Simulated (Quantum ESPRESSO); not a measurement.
# A self-consistent single point of GaSb (F-43m, 2 atoms in the cell) with Quantum ESPRESSO

Method of the run: PBEsol, PseudoDojo standard norm-conserving (PBESOL) pseudopotentials (plane waves; Quantum ESPRESSO).

Input as run:

```fortran
&control
    calculation = 'scf'
    prefix = 'gasb'
    outdir = './work'
    pseudo_dir = './'
    tprnfor = .true.
    tstress = .true.
/
&system
    ibrav = 2
    A = 6.1305000000
    nat = 2
    ntyp = 2
    ecutwfc = 80
    occupations = 'smearing'
    smearing = 'fermi-dirac'
    degauss = 0.00147
/
&electrons
    conv_thr = 1e-10
    mixing_beta = 0.7
/
ATOMIC_SPECIES
Ga    69.7230  Ga.upf
Sb   121.7600  Sb.upf
ATOMIC_POSITIONS crystal
Ga    0.0000000000    0.0000000000    0.0000000000
Sb    0.2500000000    0.2500000000    0.2500000000
K_POINTS automatic
7 7 7  0 0 0
```

Output (repeated stretches shortened):

```
     G-vector sticks info
     --------------------
     sticks:   dense  smooth     PW     G-vecs:    dense   smooth      PW
     Sum        1483    1483    433                37461    37461    5817

     bravais-lattice index     =            2
     lattice parameter (alat)  =      11.5850  a.u.
     unit-cell volume          =     388.7087 (a.u.)^3
     number of atoms/cell      =            2
     number of atomic types    =            2
     number of electrons       =        28.00
     number of Kohn-Sham states=           18
     kinetic-energy cutoff     =      80.0000  Ry
     charge density cutoff     =     320.0000  Ry
     scf convergence threshold =      1.0E-10
     mixing beta               =       0.7000
     number of iterations used =            8  plain     mixing
     Exchange-correlation= PBESOL
                           (   1   4  10   8   0   0   0)

     crystal axes: (cart. coord. in units of alat)
               a(1) = (  -0.500000   0.000000   0.500000 )
               a(2) = (   0.000000   0.500000   0.500000 )
               a(3) = (  -0.500000   0.500000   0.000000 )

     reciprocal axes: (cart. coord. in units 2 pi/alat)
               b(1) = ( -1.000000 -1.000000  1.000000 )
               b(2) = (  1.000000  1.000000  1.000000 )
               b(3) = ( -1.000000  1.000000 -1.000000 )

     ./Ga.upf
     Pseudo is Norm-conserving + core correction, Zval = 13.0
     Using radial grid of 1902 points,  6 beta functions with:

     ./Sb.upf
     Pseudo is Norm-conserving + core correction, Zval = 15.0
     Using radial grid of 1426 points,  8 beta functions with:

     atomic species   valence    mass     pseudopotential
     Ga               13.00    69.72300     Ga( 1.00)
     Sb               15.00   121.76000     Sb( 1.00)

     24 Sym. Ops. (no inversion) found

   Cartesian axes

     site n.     atom                  positions (alat units)
         1        Ga     tau(   1) = (   0.0000000   0.0000000   0.0000000  )
         2        Sb     tau(   2) = (  -0.2500000   0.2500000   0.2500000  )

     number of k points=    20  Fermi-Dirac smearing, width (Ry)=  0.0015
                       cart. coord. in units 2pi/alat
        k(    1) = (   0.0000000   0.0000000   0.0000000), wk =   0.0058309
        k(    2) = (  -0.1428571   0.1428571  -0.1428571), wk =   0.0466472
        k(    3) = (  -0.2857143   0.2857143  -0.2857143), wk =   0.0466472
   [... 17 lines left out ...]

     Dense  grid:    37461 G-vectors     FFT dimensions: (  48,  48,  48)

     Initial potential from superposition of free atoms

     starting charge      27.9970, renormalised to      28.0000

     Self-consistent Calculation

     iteration #  1     ecut=    80.00 Ry     beta= 0.70
     Davidson diagonalization with overlap
     ethr =  1.00E-02,  avg # of iterations =  4.2

     Threshold (ethr) on eigenvalues was too large:
     Diagonalizing with lowered threshold

     Davidson diagonalization with overlap
     ethr =  8.78E-05,  avg # of iterations =  3.5

     total energy              =    -334.24160942 Ry
     estimated scf accuracy    <       0.02633712 Ry

     iteration #  2     ecut=    80.00 Ry     beta= 0.70
     Davidson diagonalization with overlap
     ethr =  9.41E-05,  avg # of iterations =  2.0

     total energy              =    -334.24357966 Ry
     estimated scf accuracy    <       0.00209825 Ry

     iteration #  3     ecut=    80.00 Ry     beta= 0.70
     Davidson diagonalization with overlap
     ethr =  7.49E-06,  avg # of iterations =  2.9

     total energy              =    -334.24394612 Ry
     estimated scf accuracy    <       0.00033356 Ry

   [... 3 blocks of this kind left out ...]

     iteration #  7     ecut=    80.00 Ry     beta= 0.70
     Davidson diagonalization with overlap
     ethr =  7.00E-11,  avg # of iterations =  3.4

     total energy              =    -334.24402254 Ry
     estimated scf accuracy    <          1.3E-09 Ry

     iteration #  8     ecut=    80.00 Ry     beta= 0.70
     Davidson diagonalization with overlap
     ethr =  4.54E-12,  avg # of iterations =  2.9

     End of self-consistent calculation

          k = 0.0000 0.0000 0.0000 (  4645 PWs)   bands (ev):

   -20.6497 -20.6497 -20.6497 -20.6316 -20.6316  -6.9010  -6.9010  -6.9010
    -6.8523  -6.8523  -3.3659   8.0267   8.0976   8.0976   8.0976  10.8708
    10.8708  10.8708

          k =-0.1429 0.1429-0.1429 (  4708 PWs)   bands (ev):

   -20.6496 -20.6492 -20.6492 -20.6315 -20.6315  -6.9064  -6.8986  -6.8986
    -6.8527  -6.8527  -3.1590   5.7640   7.7850   7.7850   9.0728  11.2975
    11.2975  11.6806

   [... 18 blocks of this kind left out ...]

     the Fermi energy is     8.1119 ev

!    total energy              =    -334.24402254 Ry
     estimated scf accuracy    <          5.8E-11 Ry
     smearing contrib. (-TS)   =      -0.00001691 Ry
     internal energy E=F+TS    =    -334.24400563 Ry

     The total energy is F=E-TS. E is the sum of the following terms:
     one-electron contribution =    -166.15738355 Ry
     hartree contribution      =     101.15424438 Ry
     xc contribution           =     -86.31493605 Ry
     ewald contribution        =    -182.92593040 Ry

     convergence has been achieved in   8 iterations

     Forces acting on atoms (cartesian axes, Ry/au):

     atom    1 type  1   force =     0.00000000    0.00000000    0.00000000
     atom    2 type  2   force =     0.00000000    0.00000000    0.00000000

     Total force =     0.000000     Total SCF correction =     0.000000

          total   stress  (Ry/bohr**3)                   (kbar)     P=       -4.69
  -0.00003190   0.00000000  -0.00000000           -4.69        0.00       -0.00
   0.00000000  -0.00003190  -0.00000000            0.00       -4.69       -0.00
   0.00000000  -0.00000000  -0.00003190            0.00       -0.00       -4.69

   JOB DONE.
```

The run converged in 8 iterations.

The starting cell has typed, rounded lattice constants, without a prior relaxation at this level. Its lattice was rescaled by up to half a per cent. The run gives no clean gap (levels at the Fermi energy touch, overlap or are partly filled at this smearing), which alone does not show that the compound is a metal.
